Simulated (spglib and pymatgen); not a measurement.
Simulated powder pattern, Co Kα, λ = 1.79026 Å (kinematic, ideal powder, no thermal factors, no anomalous dispersion; the 14 strongest lines at most, above 1 %, up to 2θ = 90°):

| 2θ (°) | I/Imax (%) |
|---|---|
| 27.16 | 75 |
| 27.50 | 60 |
| 28.61 | 45 |
| 31.57 | 29 |
| 34.52 | 41 |
| 39.01 | 45 |
| 39.26 | 63 |
| 41.74 | 100 |
| 42.29 | 38 |
| 43.16 | 30 |
| 44.65 | 28 |
| 49.23 | 44 |
| 55.26 | 31 |
| 56.69 | 35 |

Q: To which candidate does the pattern belong?
A. CeHo3S6, P2₁/m (No. 11), a = 11.0414 Å, b = 3.9667 Å, c = 11.3069 Å, α = γ = 90.00°, β = 108.62°
B. Ta3CrS6, P6₃22 (No. 182), a = b = 5.7547 Å, c = 12.2667 Å, α = β = 90.00°, γ = 120.00°
C. CeCrS3, Pnma (No. 62), a = 7.8666 Å, b = 3.7707 Å, c = 13.0755 Å, α = β = γ = 90.00°
D. NdCrS3, Pnma (No. 62), a = 7.8150 Å, b = 3.7819 Å, c = 13.0541 Å, α = β = γ = 90.00°

A: C, CeCrS3, Pnma (No. 62), a = 7.8666 Å, b = 3.7707 Å, c = 13.0755 Å, α = β = γ = 90.00°

Other candidates: Ta3CrS6, DFT-relaxed, Materials Project mp-1189011; CeHo3S6, DFT-relaxed, Materials Project mp-1189290; NdCrS3, DFT-relaxed, Materials Project mp-15931.

Structure: Materials Project mp-21871, relaxed with DFT. (spglib and pymatgen; tolerance 0.01 Å.)
